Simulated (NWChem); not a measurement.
```
          SMILES    formula       geometry optimised at
-  -------------  ---------  --------------------------
A            BOC      CH5BO  B3LYP/6-31G* (spherical d)
B  C#C/C(Cl)=C\F    C4H2ClF  B3LYP/6-31G* (spherical d)
C   C[Si@H](F)CO   C2H7FOSi               PBE0/def2-SVP
D  CO[Si@H](F)Cl  CH4ClFOSi         PBE-D3(BJ)/def2-SVP
```

**Question.** Rank by dipole moment, lowest first, as NWChem gives it at PBE/6-31G*. Flexible species stand in one conformer each, which need not be the lowest.

**Answer.** B (0.62 D), D (1.49 D), A (1.84 D), C (2.94 D)
